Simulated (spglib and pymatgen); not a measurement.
Film: La3Pd4, R-3, hexagonal axes (No. 148), a = b = 14.0089 Å, c = 5.8089 Å, α = β = 90.00°, γ = 120.00°.

Substrate: ZnO, P6₃mc (No. 186), a = b = 3.2373 Å, c = 5.2221 Å, α = β = 90.00°, γ = 120.00°; face (100).

### Question
How well do low-index faces of La3Pd4 match ZnO (100)? Give a small common cell within about 3 % in length and 1 % in angle.

### Answer
Several could match; the one computed here: lattice matching after Zur and McGill, cells up to 250 Å², about 3 % in length and 1 % in angle, strain as put on the film; geometry alone, chemistry at the interface ignored.

```tsv
film face	film meshes	substrate meshes	area (Å²)	side 1 (Å)	side 2 (Å)	angle (°)	strain 1 (%)	strain 2 (%)
(001)	none	–	–	–	–	–	–	–
(100)	3	14	236.7	13.96	16.95	89.5	-0.3	-2.7
(110)	3	8	135.2	11.03	12.29	86.5	-1.5	-2.6
(012)	2	14	236.7	13.96	16.95	89.5	-0.3	+1.9
```

ZnO: Coordinates from mp-2133 of the Materials Project (computed, not measured).

Coordinates from mp-1104435 of the Materials Project (computed, not measured). By spglib and pymatgen, symprec 0.01 Å.
